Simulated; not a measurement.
Output of an unnamed-code run (abridged):

```
WARN output.stress: scf.convergence.dr2_threshold = 1e-7 eV (the SCF's general default) is looser than the 6e-10 eV advised for a printed stress (1e-10 eV for …
WARN output.stress: scf.exx.energy_threshold = 1e-6 eV is looser than the 6e-8 eV advised for a stress under a hybrid functional (1e-8 eV for each atom of the …
WARN dft: RAYON_NUM_THREADS=1 ignored (pool sized by the plan → 1); use --threads N
Pseudopotentials: kind: paw
Pseudopotential: Si, paw, valence charge 4
Pseudopotential: S, paw, valence charge 6
davidson cushion auto → on  (no smearing: the cushion is to keep the highest requested band from converging to the state above it …
Crystal: 6 atoms, lattice volume = 148.797 Å³
Basis set: ecut = 420 eV, 2921 PW (Γ), exchange–correlation on 90×90×90 points (8 copies of the dense FFT grid, shifted against one another)
Bands: 22, of which v1, the nominal top of the filled ones, is band 16 counted from 1 (15 counted from 0)
Symmetry: 8 space group operations
Space group: Ibam (ITA 72), of the structure as read, at distance tolerance 5.3e-5 Å
k-points: 17 of 64
PAW frozen core: Si, regenerated for the run's functional, and the local potential with it
PAW frozen core: S, regenerated for the run's functional, and the local potential with it
Initial density: superposition of atomic densities (neutral atoms: chi_scale 0, normalization atom), corrected by the library's trained network
Initial wavefunctions: pseudopotential atomic-orbital guess
Eigensolver: davidson
Functional: x = pbe(κ = 0.804, μ = 0.2195149727645171), c = pbe(β = 0.06672455060314922), warm-up for x = pbe(κ = 0.804, μ = 0.2195149727645171) + 0.25 (exact − pbe) at short range (hse, ω = 0.20786987370883472 Å⁻¹), c = pbe(β = [...]
   [... inner SCF lines left out ...]
SCF 1 stopped early in 2 iterations: F = -4883.663004 eV  dr2 = 3.27e-4
Functional: x = pbe(κ = 0.804, μ = 0.2195149727645171) + 0.25 (exact − pbe) at short range (hse, ω = 0.20786987370883472 Å⁻¹), c = pbe(β = 0.06672455060314922); HSE06 as pw.x's `hse` composes it (authors' and Libxc's form: `xc: wpbeh`)
Exchange kernel: α = 0.2500, screened, ω = 0.2079 Å⁻¹, Wigner–Seitz truncation, v(0) = 1046.5131 eV·Å³, q-mesh 4×4×4, nearest image of the exchange supercell L = 21.82 Å, pair-density grid 24×24×24, without the augmentation charges, whose exchange [...]
SCF 2 stopped early in 7 iterations: F = -4887.069887 eV  dr2 = 1.08e-6
hybrid outer 1: dexx = +1.003e-2 eV, tail = 6.98e-6 eV
Exchange kernel: α = 0.2500, screened, ω = 0.2079 Å⁻¹, Wigner–Seitz truncation, v(0) = 1046.5131 eV·Å³, q-mesh 4×4×4, nearest image of the exchange supercell L = 21.82 Å, pair-density grid 24×24×24, without the augmentation charges, whose exchange [...]
SCF 3 converged in 4 iterations: F = -4887.069797 eV  dr2 = 3.06e-10
hybrid outer 2: dexx = +1.630e-7 eV, tail = 2.02e-9 eV, Δε = 3.82e-4 eV (about 6.85e-6 eV left of the loop's levels), ΔF = 2.98e-3 eV/Å (tail 2.40e-4)
hybrid SCF converged: 2 outer / 11 inner (+2 warm-up), last move |dexx| = 1.63e-7 eV, tail = 2.02e-9 eV
Stability not checked (fock_operator)
Free energy (F): -4887.069797 eV
Frozen-core exchange: fock
Harris-Foulkes:  -4887.069797 eV  (|F-HF|=1.64e-10)
Internal energy: -4887.069797 eV  (E = F + TS)
E sigma→0 (E₀):  -4887.069797 eV
Fermi energy:    2.104262 eV
--- Per-component energies (eV) ---
  E_band       = -126.020100
  E_kinetic    = 519.158060
  E_local      = -903.030258  (includes V_loc(G=0)·N_el)
  E_nonlocal   = 163.039061
  E_hartree    = 302.185486
  E_xc         = -404.556274
  E_vxc        = -360.735764  (∫ρ·V_xc dr)
  E_exx        = -57.717925  (= α·E_x^exact, valence–valence)
  E_paw        = -3470.064773  (= ΣΔE_a)
  E_vpaw       = -33.386658  (= ΣTr[D̂ρ^β])
  E_aug_tail   = 0.000017  (compensation charges beyond the density's cutoff)
  E_ewald      = -1035.591563
  E_core_change = -0.491627  (= ΣΔE_core)
  E_smearing   = -0.000000  (= −TS)
  E_closure    = -0.000000  (closes the sum)
  Σ components = -4887.069797   (vs F -4887.069797, Δ=-9.09e-13)
--- Forces (eV/Å), atoms counted from 1 ---
  atom   1  Si     0.00000000     0.00000000    -0.00000000
  atom   2  Si    -0.00000000     0.00000000     0.00000000
  atom   3  S     -0.59063607    -0.56862511    -0.00000000
  atom   4  S      0.59063607     0.56862511     0.00000000
  atom   5  S     -0.59063607     0.56862511    -0.00000000
  atom   6  S      0.59063607    -0.56862511     0.00000000
  max |Σ_I F_I| component: 1.11e-16 eV/Å
--- Stress (GPa, compression-positive) ---
        3.816707      -0.000000      -0.000000
       -0.000000       3.809312       0.000000
       -0.000000       0.000000       5.353542
  P = ⅓ Tr σ = 4.3265 GPa (43.265 kbar)
  The stress holds the Pulay correction. Without it, at fixed plane waves, as pw.x and ABINIT print it: P = 4.3122 GPa
--- Band table (eV; the first three rows and the last of 17) ---
  k-point 0: bands = ["-13.8898", "-12.2683", "-11.1661", "-11.0443", "-5.5605", "-4.0895", "-2.8830", "-2.7108", "-2.4581", "-0.6317", "-0.2472", "-0.1375", "0.4620", "0.7957", "1.1474", "1.5780", "6.9580", "7.7524", "8.0656", "8.3838", "9.1309", "9.5004"]
  k-point 1: bands = ["-13.8323", "-12.2733", "-11.2454", "-11.0897", "-5.5651", "-3.9044", "-2.8400", "-2.8096", "-2.5569", "-0.4355", "-0.2863", "-0.0177", "0.4367", "0.7056", "1.0046", "1.7930", "6.9051", "7.9054", "7.9803", "8.1172", "8.9655", "9.3537"]
  k-point 2: bands = ["-13.9439", "-12.2618", "-11.1124", "-10.9781", "-5.5601", "-4.1957", "-2.7743", "-2.7702", "-2.5245", "-0.5795", "-0.2831", "-0.1244", "0.1457", "1.1955", "1.2415", "1.2606", "7.2546", "7.3202", "8.3109", "8.5585", "8.7502", "9.9817"]
  k-point 16: bands = ["-14.0413", "-11.7963", "-11.2530", "-11.1912", "-6.2897", "-3.6343", "-2.8942", "-1.9289", "-1.7450", "-0.5844", "-0.5387", "-0.4212", "0.0285", "0.1262", "0.9073", "2.0310", "6.7932", "7.2916", "7.9700", "8.5939", "8.7890", "9.6489"]
```

The structure:

```xyz
6
Lattice="-2.8258 4.8270 2.7272 2.8258 -4.8270 2.7272 2.8258 4.8270 -2.7272" Properties=species:S:1:pos:R:3 pbc="T T T"
Si     0.0000     0.0000     4.0908
Si     0.0000     0.0000     1.3636
S      1.6874     3.7144     2.7272
S      1.1385     1.1126     0.0000
S      1.6874     5.9396     0.0000
S      1.1385    -1.1126     2.7272
```

Write an input that gives this output.

Other spellings and defaults could give the same log, and not every line can be read from it. The input that was run (DFT, HSE06, plane waves, default PAW files made with PBE):

Input for the unnamed code:
```yaml
# SiS2
crystal:
  lattice:
    - [-2.82582000, 4.82697200, 2.72719100]
    - [2.82582000, -4.82697200, 2.72719100]
    - [2.82582000, 4.82697200, -2.72719100]
  atoms:
    - { symbol: Si, position: [0.75000000, 0.75000000, 0.00000000] }
    - { symbol: Si, position: [0.25000000, 0.25000000, 0.00000000] }
    - { symbol: S, position: [0.88475000, 0.79856000, 0.68331000] }
    - { symbol: S, position: [0.11525000, 0.20144000, 0.31669000] }
    - { symbol: S, position: [0.61525000, 0.29856000, 0.91381000] }
    - { symbol: S, position: [0.38475000, 0.70144000, 0.08619000] }
basis:
  ecutwfc: 420.0
kpoints:
  mp_grid: { grid: [4, 4, 4], shift: [0.5, 0.5, 0.5] }
hamiltonian:
  xc: hse06
  pseudopotentials: { kind: paw }
scf:
  occupations: { method: fixed }
output:
  forces: true
  eigenvalues: true
  stress: true
```

The starting cell comes from a database of computed structures (which also holds hypothetical and non-ambient phases and stackings), without a prior relaxation at this level. Its lattice was rescaled by a random factor within 2.5 % of one. With a pressure of about 4 GPa the cell is away from its equilibrium volume at this level. The unnamed code's pressure includes its estimate of the finite-basis (Pulay) stress. The shifted mesh does not hold Γ, so a gap read on it misses any band edge there.

The unnamed code is a program for electronic structure.
